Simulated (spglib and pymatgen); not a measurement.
**Ce2Te5 in Cmcm**

Space group Cmcm (No. 63); a = 4.417 Å, b = 43.412 Å, c = 4.417 Å, α = 90.00°, β = 90.00°, γ = 90.00°

```csv
atom,site,symmetry,x,y,z
Ce,4c,m2m,0.0000,0.0967,0.7500
Ce,4c,m2m,0.0000,0.6928,0.2500
Te,4c,m2m,0.0000,0.0419,0.2500
Te,4c,m2m,0.0000,0.4578,0.2500
Te,4c,m2m,0.0000,0.2500,0.2500
Te,4c,m2m,0.0000,0.1734,0.7500
Te,4c,m2m,0.0000,0.6183,0.2500
```

**Question.** Expand the sites to the full conventional cell.

**Answer.** 28 atoms, in fractional coordinates:

```json
[
 {"atom": "Ce", "x": "0.0000", "y": "0.0967", "z": "0.7500"},
 {"atom": "Ce", "x": "0.0000", "y": "0.9033", "z": "0.2500"},
 {"atom": "Ce", "x": "0.5000", "y": "0.4033", "z": "0.2500"},
 {"atom": "Ce", "x": "0.5000", "y": "0.5967", "z": "0.7500"},
 {"atom": "Ce", "x": "0.0000", "y": "0.3072", "z": "0.7500"},
 {"atom": "Ce", "x": "0.0000", "y": "0.6928", "z": "0.2500"},
 {"atom": "Ce", "x": "0.5000", "y": "0.1928", "z": "0.2500"},
 {"atom": "Ce", "x": "0.5000", "y": "0.8072", "z": "0.7500"},
 {"atom": "Te", "x": "0.0000", "y": "0.0419", "z": "0.2500"},
 {"atom": "Te", "x": "0.0000", "y": "0.9581", "z": "0.7500"},
 {"atom": "Te", "x": "0.5000", "y": "0.4581", "z": "0.7500"},
 {"atom": "Te", "x": "0.5000", "y": "0.5419", "z": "0.2500"},
 {"atom": "Te", "x": "0.0000", "y": "0.4578", "z": "0.2500"},
 {"atom": "Te", "x": "0.0000", "y": "0.5422", "z": "0.7500"},
 {"atom": "Te", "x": "0.5000", "y": "0.0422", "z": "0.7500"},
 {"atom": "Te", "x": "0.5000", "y": "0.9578", "z": "0.2500"},
 {"atom": "Te", "x": "0.0000", "y": "0.2500", "z": "0.2500"},
 {"atom": "Te", "x": "0.0000", "y": "0.7500", "z": "0.7500"},
 {"atom": "Te", "x": "0.5000", "y": "0.2500", "z": "0.7500"},
 {"atom": "Te", "x": "0.5000", "y": "0.7500", "z": "0.2500"},
 {"atom": "Te", "x": "0.0000", "y": "0.1734", "z": "0.7500"},
 {"atom": "Te", "x": "0.0000", "y": "0.8266", "z": "0.2500"},
 {"atom": "Te", "x": "0.5000", "y": "0.3266", "z": "0.2500"},
 {"atom": "Te", "x": "0.5000", "y": "0.6734", "z": "0.7500"},
 {"atom": "Te", "x": "0.0000", "y": "0.3817", "z": "0.7500"},
 {"atom": "Te", "x": "0.0000", "y": "0.6183", "z": "0.2500"},
 {"atom": "Te", "x": "0.5000", "y": "0.1183", "z": "0.2500"},
 {"atom": "Te", "x": "0.5000", "y": "0.8817", "z": "0.7500"}
]
```

Structure: Materials Project mp-1104233, relaxed with DFT. Analysis: spglib and pymatgen, 0.01 Å.
